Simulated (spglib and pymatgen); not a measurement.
```
CELL_PARAMETERS angstrom
      5.68488     0.00000     0.00000
      0.00000     5.99642     0.00000
     -1.24388     0.00000     5.53384
ATOMIC_POSITIONS crystal
  Li 0.66350 0.63890 0.67700
  Li 0.33650 0.36110 0.32300
  Li 0.33650 0.13890 0.82300
  Li 0.66350 0.86110 0.17700
  Sm 0.79833 0.43021 0.19597
  Sm 0.20167 0.56979 0.80403
  Sm 0.20167 0.93021 0.30403
  Sm 0.79833 0.06979 0.69597
  O  0.57173 0.13345 0.29535
  O  0.42827 0.86655 0.70465
  O  0.42827 0.63345 0.20465
  O  0.57173 0.36655 0.79535
  O  0.08633 0.26125 0.51692
  O  0.91367 0.73875 0.48308
  O  0.91367 0.76125 0.98308
  O  0.08633 0.23875 0.01692
```

Question: Compute the reciprocal basis b1, b2, b3 (a_i·b_j = 2π δ_ij).

Answer: rows in 1/Å:
```
1.1052  0.0000  0.2484
0.0000  1.0478  0.0000
0.0000  0.0000  1.1354
```

Zone volume 1.315 Å⁻³.

Question: Reduce the Γ-centred 6×6×6 Monkhorst–Pack mesh by symmetry and time reversal: how many points are left?

Answer: 80 of 216.

Structure: Materials Project mp-7800, relaxed with DFT. (spglib and pymatgen; tolerance 0.01 Å.)
